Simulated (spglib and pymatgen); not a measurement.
# YbZnIn structure problem

YbZnIn: hexagonal, a = 4.7547 Å, b = 4.7547 Å, c = 7.1880 Å, α = 90.00°, β = 90.00°, γ = 120.00°.

Give the spacings of the planes (3 3 -1) and (1 3 -1) and the angle between them.

d(3 3 -1) = 0.788 Å, d(1 3 -1) = 1.128 Å, angle between normals 16.2°; both lie in the zone [013].

Compute d for (0 -1 1) and (311) and their interplanar angle.

d(0 -1 1) = 3.573 Å, d(311) = 1.128 Å, angle between normals 121.1°; both lie in the zone [-2 3 3].

Give the spacings of the planes (112) and (2 -2 1) and the angle between them.

d(112) = 1.983 Å, d(2 -2 1) = 1.979 Å, angle between normals 81.3°; both lie in the zone [5 3 -4].

Coordinates from mp-1077753 of the Materials Project (computed, not measured). By spglib and pymatgen, symprec 0.01 Å.
